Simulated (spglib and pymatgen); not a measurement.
A powder of Rb2V3O8 is tetragonal.

Simulated powder pattern, Mo Kα, λ = 0.71073 Å (kinematic, ideal powder, no thermal factors, no anomalous dispersion; the 18 strongest lines at most, above 1 %, up to 2θ = 45°):

```tsv
2θ (°)	I/Imax (%)
11.71	24
12.58	100
12.97	6.2
14.50	26
14.59	16
17.86	8.0
18.95	9.3
19.50	7.6
20.32	10
20.57	6.6
20.63	14
20.84	6.5
24.00	5.8
24.29	15
24.44	6.3
25.91	14
29.16	6.8
32.95	6.9
```

Assign Miller indices and find the cell.

Centring P, a = 8.9022 Å, b = 8.9022 Å, c = 5.5963 Å, α = 90.00°, β = 90.00°, γ = 90.00°. Lines: 11.71° (201), 12.58° (211), 12.97° (220), 14.50° (310), 14.59° (002), 17.86° (212), 18.95° (410), 19.50° (330), 20.32° (411), 20.57° (420), 20.63° (312), 20.84° (331), 24.00° (412), 24.29° (213), 24.44° (332), 25.91° (521), 29.16° (413), 32.95° (314). The structure behind the pattern has space group P4bm (No. 100); the lines alone need not fix it.

The structure is the DFT-relaxed one (GGA, GGA+U or r2SCAN) of Materials Project entry mp-510519. By spglib and pymatgen, symprec 0.01 Å.
